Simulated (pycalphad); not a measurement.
Effect of Al content in Ta-Al

All values are pycalphad results on the COST 507 light-alloy database (1999) (1 atm), not direct measurements. No gas phase is included, though pure Al would boil below 2892 K. The data set is of 1999 and partly superseded. Amounts are mole fractions of atoms. Kinetics are ignored, which matters at the lower temperatures.

```tsv
alloy	liquidus (K)	first solid	solidus (K)	phases at 700 K
Ta-19.58Al (at.%)	2892	bcc	2270	SIGMA 0.73, bcc 0.27
Ta-26.1Al (at.%)	2690	bcc	2270	SIGMA 0.98, bcc 0.02
Ta-52.2Al (at.%)	1902	SIGMA	1820	AL3TA2_L 0.61, SIGMA 0.39
Ta-78.3Al (at.%)	1897	AL3M_D022	934	AL3M_D022 0.87, fcc 0.13
```

Database names, with the compositions (at.%) that they take in these runs: SIGMA: Ta 57-73 Al 27-43; AL3TA2_L: Al 60 Ta 40; AL3M_D022: Al 75 Ta 25.
